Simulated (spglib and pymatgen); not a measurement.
Cs2LiCeF6: a form to analyse

An unreduced description of a crystal follows.

```
CELL_PARAMETERS angstrom
      5.31372     3.03722    -1.99961
      4.62971    -6.43770    -7.84207
      1.40438   -10.27843   -11.88000
ATOMIC_POSITIONS crystal
  Ce 0.95304 0.40840 0.02820
  Cs 0.95304 0.40840 0.77820
  Cs 0.95304 0.40840 0.27820
  F  0.95304 0.90014 0.28233
  F  0.44478 0.91666 0.77407
  F  0.95304 0.91666 0.77407
  F  0.44478 0.42492 0.26581
  F  0.46130 0.90014 0.28233
  F  0.46130 0.39188 0.79059
  Li 0.95304 0.40840 0.52820
```

Question: Determine the space group and list the independent atoms.

Answer: Cubic, point group m-3m, Pearson symbol cF40; the primitive cell holds 10 atoms. Sites, in one of the equivalent choices of origin:

Space group Fm-3m (No. 225); a = 9.1059 Å, b = 9.1059 Å, c = 9.1059 Å, α = 90.00°, β = 90.00°, γ = 90.00°

| atom | site | symmetry | x | y | z |
|---|---|---|---|---|---|
| Cs | 8c | -43m | 0.2500 | 0.2500 | 0.2500 |
| Li | 4b | m-3m | 0.5000 | 0.5000 | 0.5000 |
| Ce | 4a | m-3m | 0.0000 | 0.0000 | 0.0000 |
| F | 24e | 4m.m | 0.0000 | 0.0000 | 0.2541 |

Coordinates from mp-1110975 of the Materials Project (computed, not measured). Worked out with spglib and pymatgen to 0.01 Å.
